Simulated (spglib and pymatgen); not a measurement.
Space group P-1 (No. 2); a = 5.725 Å, b = 7.182 Å, c = 8.680 Å, α = 108.62°, β = 104.61°, γ = 95.70°

| atom | site | symmetry | x | y | z |
|---|---|---|---|---|---|
| Sr | 2i | 1 | 0.1947 | 0.5822 | 0.3895 |
| Sr | 2i | 1 | 0.3317 | 0.1333 | 0.1211 |
| Sr | 2i | 1 | 0.3390 | 0.3285 | 0.7928 |
| Fe | 2i | 1 | 0.0903 | 0.6729 | 0.0239 |
| Fe | 2i | 1 | 0.3102 | 0.0404 | 0.4266 |
| Fe | 2i | 1 | 0.9047 | 0.1184 | 0.2955 |
| N | 2i | 1 | 0.0681 | 0.8840 | 0.2196 |
| N | 2i | 1 | 0.2042 | 0.2856 | 0.4788 |
| N | 2i | 1 | 0.2424 | 0.4665 | 0.0887 |
| N | 2i | 1 | 0.6243 | 0.0481 | 0.3829 |
| N | 2i | 1 | 0.8077 | 0.2311 | 0.1301 |

Task: How many optical modes are there at Γ, of which symmetry, and which show in IR and Raman spectra?

Result: Point group -1, 22 atoms in the primitive cell, 66 modes. Γ = 33Ag + 33Au. Acoustic: 3Au. IR active: 30Au. Raman active: 33Ag. Silent: none. (Labels as in phonopy's character tables, standard setting.)

Coordinates from mp-1246649 of the Materials Project (computed, not measured). Worked out with spglib and pymatgen to 0.01 Å.
